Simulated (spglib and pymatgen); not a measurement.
Space group Fm-3m (No. 225); a = b = c = 5.7649 Å, α = β = γ = 90.00°

```
atom  site  symmetry       x       y       z
----  ----  --------  ------  ------  ------
Mn      8c      -43m  0.2500  0.2500  0.2500
Mn      4b      m-3m  0.5000  0.5000  0.5000
Ge      4a      m-3m  0.0000  0.0000  0.0000
```

Problem. Generate every atomic position in the conventional cell.

Solution. 16 atoms, in fractional coordinates:

```json
[
 {"atom": "Mn", "x": "0.2500", "y": "0.2500", "z": "0.2500"},
 {"atom": "Mn", "x": "0.2500", "y": "0.2500", "z": "0.7500"},
 {"atom": "Mn", "x": "0.2500", "y": "0.7500", "z": "0.2500"},
 {"atom": "Mn", "x": "0.2500", "y": "0.7500", "z": "0.7500"},
 {"atom": "Mn", "x": "0.7500", "y": "0.2500", "z": "0.2500"},
 {"atom": "Mn", "x": "0.7500", "y": "0.2500", "z": "0.7500"},
 {"atom": "Mn", "x": "0.7500", "y": "0.7500", "z": "0.2500"},
 {"atom": "Mn", "x": "0.7500", "y": "0.7500", "z": "0.7500"},
 {"atom": "Mn", "x": "0.0000", "y": "0.0000", "z": "0.5000"},
 {"atom": "Mn", "x": "0.0000", "y": "0.5000", "z": "0.0000"},
 {"atom": "Mn", "x": "0.5000", "y": "0.0000", "z": "0.0000"},
 {"atom": "Mn", "x": "0.5000", "y": "0.5000", "z": "0.5000"},
 {"atom": "Ge", "x": "0.0000", "y": "0.0000", "z": "0.0000"},
 {"atom": "Ge", "x": "0.0000", "y": "0.5000", "z": "0.5000"},
 {"atom": "Ge", "x": "0.5000", "y": "0.0000", "z": "0.5000"},
 {"atom": "Ge", "x": "0.5000", "y": "0.5000", "z": "0.0000"}
]
```

Coordinates from mp-865027 of the Materials Project (computed, not measured). Analysis: spglib and pymatgen, 0.01 Å.
